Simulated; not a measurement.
**Habitual settings against a tight run: LaLuAl4 (P1, 6 atoms in the cell)**

Self-consistent single point.

```yaml
crystal:
  lattice:
    - [0.00000, 3.98605, 3.98605]
    - [3.98605, 0.00000, 3.98605]
    - [3.98605, 3.98605, 0.00000]
  atoms:
    - { symbol: La, position: [0.74571, 0.75210, 0.75810] }
    - { symbol: Lu, position: [0.99935, 0.99959, 0.99331] }
    - { symbol: Al, position: [0.37959, 0.37637, 0.37795] }
    - { symbol: Al, position: [0.87008, 0.37323, 0.37871] }
    - { symbol: Al, position: [0.37921, 0.36938, 0.87610] }
    - { symbol: Al, position: [0.37606, 0.87933, 0.36583] }
```

Computed with PBEsol, default PAW files made with PBE (plane waves).

Base settings: basis.ecutwfc = 420 eV; kpoints.mp_grid.grid = 6 6 6; hamiltonian.xc = pbesol; hamiltonian.pseudopotentials = {kind: paw} (the program's default PAW files); scf.occupations.method = cold; scf.occupations.width = 0.05 eV.

Tight run (finer mesh or higher cutoff; not a proven limit): basis.ecutwfc: 420 eV → 590 eV; kpoints.mp_grid.grid: 6 6 6 → 9 9 9; scf.convergence.dr2_threshold: default (1e-07 eV) → 1e-09 eV. It gave Fermi level (on the code's own zero) 10.29 eV; pressure -2.25 GPa; largest force (vector length) 0.392 eV/Å.

Quick runs, as changes from the base:
- A: the base itself
- B: basis.ecutwfc: 420 eV → 295 eV; kpoints.mp_grid.grid: 6 6 6 → 4 4 4; scf.occupations.method: cold → fermi_dirac; scf.occupations.width: 0.05 eV → 0.136 eV; kpoints.mp_grid.shift: default → 0.5 0.5 0.5
- C: basis.ecutwfc: 420 eV → 210 eV; kpoints.mp_grid.grid: 6 6 6 → 8 8 8; kpoints.mp_grid.shift: default → 0.5 0.5 0.5; scf.convergence.dr2_threshold: default (1e-07 eV) → 0.001 eV
- D: basis.ecutwfc: 420 eV → 250 eV; kpoints.mp_grid.grid: 6 6 6 → 3 3 3; kpoints.mp_grid.shift: default → 0.5 0.5 0.5
- E: basis.ecutwfc: 420 eV → 210 eV; kpoints.mp_grid.grid: 6 6 6 → 4 4 4; hamiltonian.xc: pbesol → lda; scf.occupations.width: 0.05 eV → 0.136 eV [LDA (PW92)]
- F: basis.ecutwfc: 420 eV → 250 eV; scf.occupations.width: 0.05 eV → 0.5 eV

Energies are extrapolated to zero smearing width, which holds to low order in the width alone.

Dashes: time of B, D, E, F, under 30 s; energy of E, another energy zero.

† marks runs with another functional, U, potentials or spin treatment: their distance from the tight run is not a convergence error alone.

The count of work is k-points × plane waves × bands × iterations; it is no time. Core times come from one kind of shared machine and are given to one figure; runs under 30 s give none.

Pressures in the table are the program's without its Pulay estimate, at a fixed set of plane waves; the tight run's value above holds the estimate.

The starting cell comes from a database of computed structures (which also holds hypothetical and non-ambient phases and stackings), without a prior relaxation at this level. Its atoms were displaced at random from the sites of space group no. 216.

```
run  energy less tight (meV/atom)  pressure less tight (GPa)  largest miss in a force vector (eV/Å)  count of work / tight  core time / tight (rough)
---  ----------------------------  -------------------------  -------------------------------------  ---------------------  -------------------------
A                            -0.7                      -0.11                                  0.015                   0.14                        0.2
B                            39.1                      -2.03                                  0.031                  0.028                          –
C                          1198.3                     -43.05                                  0.061                  0.085                        0.2
D                           258.5                     -12.44                                  0.121                 0.0083                          –
E†                              –                     -45.41                                  0.076                  0.017                          –
F                           248.8                     -12.62                                  0.028                  0.066                          –
```

Among the runs at the tight run's level, the energy misses run from 0.7 to 1198.3 meV/atom.

Keys are those of the program.
